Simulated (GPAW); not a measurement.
GPAW run on a (001) slab of Ti (cut from a parent of space group no. 194; 4 atoms in the cell): self-consistent single point.

Method: PBE, GPAW PAW datasets PBE (gpaw-data 1.0.1) (plane waves; GPAW).

The change in words: lattice scaled in the plane by 0.98. Reference geometry:
```
CELL_PARAMETERS angstrom
      2.93221     0.00000     0.00000
     -1.46610     2.53937     0.00000
      0.00000     0.00000    16.96130
ATOMIC_POSITIONS crystal
  Ti 0.33333 0.66667 0.29479
  Ti 0.66667 0.33333 0.43160
  Ti 0.33333 0.66667 0.56841
  Ti 0.66667 0.33333 0.70521
```

Reference input (self-consistent single point, DFT PBE, plane waves, GPAW PAW datasets PBE (gpaw-data 1.0.1)): mode = pw; ecut = 850 eV; xc = PBE; kpts = 9 9 1; mesh shift (steps) = 0 0 0; occupations.name = methfessel-paxton; occupations.width = 0.272 eV; occupations.order = 0; nbands = -10; convergence.forces = 0.001 eV/Å; symmetry.symmorphic = false; symmetry.tolerance = 0.0005. This run's input differs from it in these lines:

```diff
@@ -5,4 +5,4 @@
 atoms = Atoms(['Ti', 'Ti', 'Ti', 'Ti'],
-              cell=[[2.932207, 0.000000, 0.000000],
-                    [-1.466104, 2.539366, 0.000000],
+              cell=[[2.873563, 0.000000, 0.000000],
+                    [-1.436782, 2.488579, 0.000000],
                     [0.000000, 0.000000, 16.961300]],
```

Log, with long lists cut:

```
     iter     time        total  log10-change:
                         energy   eigst   dens  force
iter:   1 --:--:--   -27.402354
iter:   2 --:--:--   -27.172364   -0.36  -1.12
iter:   3 --:--:--   -25.825239   -1.61  -1.14
iter:   4 --:--:--   -25.641209   -2.01  -1.29
iter:   5 --:--:--   -24.976620   -0.87  -1.33
iter:   6 --:--:--   -24.914592   -0.97  -1.60
iter:   7 --:--:--   -24.955045   -1.43  -1.95
iter:   8 --:--:--   -24.953006   -2.25  -2.09
iter:   9 --:--:--   -24.937363c  -1.31  -2.14
iter:  10 --:--:--   -24.910706   -2.54  -2.08
iter:  11 --:--:--   -24.910444   -2.85  -2.67
iter:  12 --:--:--   -24.910065c  -3.36  -2.74
   [... lines left out ...]
   [... 4 lines left out ...]
iter:  21 --:--:--   -24.909393c  -4.79  -3.57
iter:  22 --:--:--   -24.909446c  -5.88  -3.65
iter:  23 --:--:--   -24.909469c  -5.90  -3.90
iter:  24 --:--:--   -24.909416c  -5.60  -3.97
iter:  25 --:--:--   -24.909440c  -6.17  -4.16c
iter:  26 --:--:--   -24.909465c  -6.16  -4.32c
iter:  27 --:--:--   -24.909455c  -6.76  -4.50c
iter:  28 --:--:--   -24.909452c  -7.14  -4.70c
iter:  29 --:--:--   -24.909454c  -7.69c -4.91c
iter:  30 --:--:--   -24.909450c  -7.55c -5.00c -2.54
iter:  31 --:--:--   -24.909449c  -7.94c -5.05c -2.86
iter:  32 --:--:--   -24.909449c  -8.09c -5.14c -3.17c
Converged after 32 iterations.

Dipole moment: (0.000000, -0.000000, 0.000648) |e|*Ang

Energy contributions relative to reference atoms: (reference = -92896.057127)

Kinetic:        +23.595236
Potential:      -21.765595
External:        +0.000000
XC:             -26.637904
Entropy (-ST):   -0.294363
Local:           +0.045996
SIC:             +0.000000
--------------------------
Free energy:    -25.056630
Extrapolated:   -24.909449

Showing only first 2 kpts
 Kpt  Band  Eigenvalues  Occupancy
  0    22      3.37920    0.16694
  0    23      3.64146    0.00604
  0    24      3.81300    0.00028
  0    25      3.90070    0.00004

  1    22      3.24452    0.49534
  1    23      3.32312    0.27549
  1    24      3.52883    0.03077
  1    25      3.67055    0.00377

Fermi level: 3.11338

No gap
No difference between direct/indirect transitions
Energy (eV): -24.909449

Forces in eV/Ang:
  0 Ti    0.00000   -0.00000    0.20718
  1 Ti    0.00000    0.00000   -0.57312
  2 Ti   -0.00000    0.00000    0.57312
  3 Ti    0.00000    0.00000   -0.20718

Stress tensor:
    -0.007773    -0.000000     0.000000
    -0.000000    -0.007773    -0.000000
     0.000000    -0.000000     0.001783
Stress (GPa, Voigt): [-1.2453 -1.2453  0.2857 -0.      0.     -0.    ]
```

The run converged in 32 iterations. GPAW prints stress with tension positive. Against the reference run the free energy stays essentially unchanged (within 1 meV/atom) and the largest force goes from 0.618 to 0.573 eV/Å.

The starting cell comes from a database of computed structures (which also holds hypothetical and non-ambient phases and stackings), without a prior relaxation at this level. The slab is cut from that crystal, and its faces are unrelaxed. Its lattice was rescaled in the plane by a random factor within 2.5 % of one. For this run, on top of that: lattice scaled in the plane by 0.98. Spin polarisation is off.

Cost on one core of a shared machine: roughly 90 s.
